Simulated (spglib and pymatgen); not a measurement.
# Mg3Ti9O20: a form to analyse

Space group Cm (No. 8); a = 7.5319 Å, b = 20.0043 Å, c = 5.2152 Å, α = 90.00°, β = 111.13°, γ = 90.00°

```csv
atom,site,symmetry,x,y,z
Mg,4b,1,0.4739,0.2508,0.3914
Mg,2a,m,0.2799,0.0000,0.6117
Ti,4b,1,0.3061,0.3406,0.7255
Ti,4b,1,0.4406,0.0934,0.2672
Ti,4b,1,0.4457,0.4064,0.2719
Ti,4b,1,0.3093,0.1577,0.7316
Ti,2a,m,0.2786,0.5000,0.6099
O,4b,1,0.0316,0.3433,0.6259
O,4b,1,0.2657,0.2504,0.5595
O,2a,m,0.4959,0.0000,0.4511
O,4b,1,0.2197,0.0907,0.3733
O,4b,1,0.2193,0.4086,0.3773
O,4b,1,0.3976,0.1822,0.0928
O,4b,1,0.3990,0.3195,0.0897
O,4b,1,0.3532,0.0684,0.9085
O,4b,1,0.3508,0.4344,0.9018
O,4b,1,0.0318,0.1558,0.6220
O,2a,m,0.4809,0.5000,0.4464
```

Q: Which reflections appear in the electron diffraction pattern down [1 -1 0]?

A: one of each Friedel pair, out to 0.71 1/Å (kinematic intensities, thin crystal, no double diffraction; above 0.5 % of the strongest):

```json
[
 {"hkl": "110", "g (1/Å)": "0.151", "d (Å)": "6.628", "I (%)": "1.2"},
 {"hkl": "001", "g (1/Å)": "0.206", "d (Å)": "4.864", "I (%)": "100"},
 {"hkl": "1 1 -1", "g (1/Å)": "0.210", "d (Å)": "4.772", "I (%)": "1.2"},
 {"hkl": "111", "g (1/Å)": "0.293", "d (Å)": "3.408", "I (%)": "1.4"},
 {"hkl": "002", "g (1/Å)": "0.411", "d (Å)": "2.432", "I (%)": "46"},
 {"hkl": "221", "g (1/Å)": "0.419", "d (Å)": "2.387", "I (%)": "0.7"},
 {"hkl": "2 2 -2", "g (1/Å)": "0.419", "d (Å)": "2.386", "I (%)": "0.8"},
 {"hkl": "4 4 -1", "g (1/Å)": "0.567", "d (Å)": "1.762", "I (%)": "17"},
 {"hkl": "222", "g (1/Å)": "0.587", "d (Å)": "1.704", "I (%)": "9.3"},
 {"hkl": "2 2 -3", "g (1/Å)": "0.587", "d (Å)": "1.703", "I (%)": "9.5"},
 {"hkl": "440", "g (1/Å)": "0.603", "d (Å)": "1.657", "I (%)": "2.5"},
 {"hkl": "4 4 -2", "g (1/Å)": "0.604", "d (Å)": "1.657", "I (%)": "2.6"},
 {"hkl": "003", "g (1/Å)": "0.617", "d (Å)": "1.621", "I (%)": "23"},
 {"hkl": "441", "g (1/Å)": "0.701", "d (Å)": "1.427", "I (%)": "31"},
 {"hkl": "4 4 -3", "g (1/Å)": "0.701", "d (Å)": "1.427", "I (%)": "31"},
 {"hkl": "5 5 -1", "g (1/Å)": "0.711", "d (Å)": "1.406", "I (%)": "0.7"}
]
```

Structure: Materials Project mp-762447, relaxed with DFT. By spglib and pymatgen, symprec 0.01 Å.
